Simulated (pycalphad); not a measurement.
Source of the numbers: pycalphad with the COST 507 light-alloy database (1999); pressure 1 atm. The database dates from 1999; later assessments differ in places, in temperatures and in the compounds included. Kinetics are ignored, which matters at the lower temperatures.

Molar enthalpy of Al-5.08Mn-0.62Fe (at.%) in equilibrium (SER reference):

| T (°C) | H (kJ/mol) | phases |
|---|---|---|
| 1577 | 54.94 | LIQUID |
| 1502 | 52.49 | LIQUID |
| 1427 | 50.04 | LIQUID |
| 1352 | 47.59 | LIQUID |
| 1277 | 45.14 | LIQUID |
| 1202 | 42.70 | LIQUID |
| 1127 | 40.26 | LIQUID |
| 1052 | 37.83 | LIQUID |
| 977 | 35.40 | LIQUID |
| 902 | 32.98 | LIQUID |
| 852 | 31.37 | LIQUID |
| 827 | 30.57 | LIQUID |
| 752 | 25.60 | LIQUID + AL4MN |
| 677 | 19.08 | LIQUID + AL6MN |
| 652 | 10.95 | FCC_A1 + AL6MN |
| 627 | 10.05 | FCC_A1 + AL6MN |
| 602 | 9.18 | FCC_A1 + AL6MN |
| 527 | 6.70 | FCC_A1 + AL6MN |
| 452 | 4.38 | FCC_A1 + AL6MN |
| 377 | 2.17 | FCC_A1 + AL6MN |
| 302 | 0.03 | FCC_A1 + AL6MN |
| 227 | -2.04 | FCC_A1 + AL6MN |

Cooling from 827 °C to 652 °C, across the freezing range, releases 19.6 kJ/mol, or 686 J/g. The slope is 32 J/(mol K) in the liquid and 36 J/(mol K) just below the solidus, where it includes any heat of precipitation. Liquidus 817 °C, solidus 658 °C. Changes were sought between steps of 25 K, so a narrower field can be missed.

Database names, with the compositions (at.%) that they take in these runs: AL4MN: Al 80 Mn 19 Fe 1; AL6MN: Al 86 Mn 12 Fe 2. FCC_A1 is fcc.
